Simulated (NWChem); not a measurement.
System meant: C₂H₁₀BN; SMILES of its parts CBC.N

NWChem input:

```
start job
memory heap 200 mb stack 900 mb global 1100 mb
geometry units angstroms noautosym nocenter noautoz
  B     -0.114831     0.000203    -0.447283
  H      0.016964     0.000073    -1.675410
  C     -0.774947    -1.363199     0.116169
  H     -0.825444    -1.400249     1.221826
  H     -0.262952    -2.283989    -0.220092
  H     -1.815418    -1.448268    -0.239175
  C     -0.771562     1.365213     0.116228
  H     -0.821913     1.402363     1.221890
  H     -1.811842     1.452845    -0.239057
  H     -0.257321     2.284747    -0.220039
  N      1.456467    -0.001759     0.082813
  H      1.955028     0.824214    -0.250042
  H      1.952881    -0.829101    -0.249853
  H      1.494316    -0.001693     1.104321
end
basis spherical
  B library 6-31g*
  H library 6-31g*
  C library 6-31g*
  N library 6-31g*
end
dft
  xc xtpss03 ctpss03
  iterations 150
end
property
  shielding 9 1 2 3 4 5 6 11 12 14
end
task dft property
```

End of the output:

```
 Vector   20  Occ=0.000000D+00  E= 8.884449D-02
              MO Center=  1.8D+00, -2.9D-03, -3.0D-01, r^2= 3.2D+00
   Bfn.  Coefficient  Atom+Function         Bfn.  Coefficient  Atom+Function
  ----- ------------  ---------------      ----- ------------  ---------------
    72      1.281894  12 H  s                74     -1.282632  13 H  s
    64     -0.954521  11 N  py               60     -0.415621  11 N  py
    22      0.285814   3 C  s                42     -0.285791   7 C  s
    34     -0.280087   5 H  s                56      0.279821  10 H  s
     8      0.193655   1 B  py               24     -0.150271   3 C  py

 center of mass
 --------------
 x =   0.00620576 y =   0.00008701 z =  -0.01656419

 moments of inertia (a.u.)
 ------------------
         267.060623417924          -0.010931509408           1.033131163953
          -0.010931509408         258.201678500692          -0.005505381808
           1.033131163953          -0.005505381808         453.668557340178

     Multipole analysis of the density
     ---------------------------------

     L   x y z        total         alpha         beta         nuclear
     -   - - -        -----         -----         ----         -------
     0   0 0 0     -0.000000    -17.000000    -17.000000     34.000000

     1   1 0 0      1.869853      0.966713      0.966713     -0.063572
     1   0 1 0     -0.002337     -0.002801     -0.002801      0.003265
     1   0 0 1      0.612708      0.124915      0.124915      0.362878

     2   2 0 0    -15.671304    -79.310550    -79.310550    142.949796
     2   1 1 0     -0.008655     -0.009272     -0.009272      0.009889
     2   1 0 1      0.678188      0.987414      0.987414     -1.296640
     2   0 2 0    -22.797195    -86.876082    -86.876082    150.954969
     2   0 1 1     -0.000804     -0.002527     -0.002527      0.004251
     2   0 0 2    -22.447977    -26.506174    -26.506174     30.564372

          -----------------------------------------
          Chemical Shielding Tensors (GIAO, in ppm)
          -----------------------------------------

 ------------------------------------------------------------------------
  xtpss03: d2 not coded                    0
 ------------------------------------------------------------------------
 ------------------------------------------------------------------------
  current input line :
    32: task dft property
 ------------------------------------------------------------------------
 ------------------------------------------------------------------------
 This error has not yet been assigned to a category
 ------------------------------------------------------------------------
 For more information see the NWChem manual at https://nwchemgit.github.io

0: xtpss03: d2 not coded:Received an Error in Communication
```

Q: Find the fault in this run and fix the input.

A: The program stopped with an error. Cause: this functional's second derivatives, which shieldings need, aren't coded here; the fix takes a hybrid GGA instead. This input runs:
```
start job
memory heap 200 mb stack 900 mb global 1100 mb
geometry units angstroms noautosym nocenter noautoz
  B     -0.114831     0.000203    -0.447283
  H      0.016964     0.000073    -1.675410
  C     -0.774947    -1.363199     0.116169
  H     -0.825444    -1.400249     1.221826
  H     -0.262952    -2.283989    -0.220092
  H     -1.815418    -1.448268    -0.239175
  C     -0.771562     1.365213     0.116228
  H     -0.821913     1.402363     1.221890
  H     -1.811842     1.452845    -0.239057
  H     -0.257321     2.284747    -0.220039
  N      1.456467    -0.001759     0.082813
  H      1.955028     0.824214    -0.250042
  H      1.952881    -0.829101    -0.249853
  H      1.494316    -0.001693     1.104321
end
basis spherical
  * library 6-31g*
end
dft
  xc pbe0
  iterations 150
end
property
  shielding 9 1 2 3 4 5 6 11 12 14
end
task dft property
```
It converges to -161.64141 Ha (PBE0/6-31G* (spherical d), GIAO).
